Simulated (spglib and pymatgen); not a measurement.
Total pair distribution g(r) of the ideal crystal, all pairs weighted alike, broadened by a Gaussian of σ = 0.08 Å:

```
r (Å) | g(r)
      0.7 |  0.00
      0.8 | # 0.10
      0.9 | ############ 1.20
      1.0 | ############################## 2.97
      1.1 | ################ 1.58
      1.2 | ## 0.18
      1.3 |  0.01
      1.4 |  0.04
      1.5 | #### 0.36
      1.6 | ###### 0.60
      1.7 | ### 0.29
      1.8 | ### 0.25
      1.9 | #### 0.37
      2.0 | ######### 0.93
      2.1 | ############### 1.50
      2.2 | ############### 1.47
      2.3 | ############ 1.16
      2.4 | ########### 1.12
      2.5 | ############# 1.25
      2.6 | ######### 0.87
      2.7 | ######## 0.78
      2.8 | ######## 0.78
      2.9 | ########## 0.98
      3.0 | ######## 0.75
      3.1 | ##### 0.53
      3.2 | ########## 0.96
      3.3 | ################ 1.54
      3.4 | ############## 1.36
      3.5 | ############# 1.32
      3.6 | ########### 1.13
      3.7 | ####### 0.72
      3.8 | ####### 0.65
      3.9 | ######## 0.83
      4.0 | ############## 1.37
      4.1 | ################# 1.69
      4.2 | ################# 1.65
      4.3 | ############## 1.43
      4.4 | ########### 1.11
      4.5 | ######## 0.77
      4.6 | ##### 0.51
      4.7 | #### 0.44
      4.8 | ###### 0.61
      4.9 | ########## 0.96
      5.0 | ########## 0.98
      5.1 | ######### 0.86
      5.2 | ########## 0.95
      5.3 | ########## 0.97
      5.4 | ######### 0.90
      5.5 | ########### 1.06
      5.6 | ######### 0.93
      5.7 | ######## 0.76
      5.8 | ######## 0.75
      5.9 | ######### 0.89
      6.0 | ############ 1.21
```

**Question.** Pick the candidate that matches the pair distribution.
A. H4BrN, P-43m (No. 215), a = b = c = 4.0001 Å, α = β = γ = 90.00°
B. Li9S3N, Pm-3m (No. 221), a = b = c = 5.4558 Å, α = β = γ = 90.00°
C. Li7Cu2N3, R-3m, hexagonal axes (No. 166), a = b = 6.3265 Å, c = 11.0912 Å, α = β = 90.00°, γ = 120.00°
D. LiH2N, I-4 (No. 82), a = b = 4.9358 Å, c = 10.1979 Å, α = β = γ = 90.00°

**Answer.** D, LiH2N, I-4 (No. 82), a = b = 4.9358 Å, c = 10.1979 Å, α = β = γ = 90.00°

Other candidates: H4BrN, DFT-relaxed, Materials Project mp-36248; Li9S3N, DFT-relaxed, Materials Project mp-557964; Li7Cu2N3, DFT-relaxed, Materials Project mp-1222572.

Coordinates from mp-23702 of the Materials Project (computed, not measured). Worked out with spglib and pymatgen to 0.01 Å.
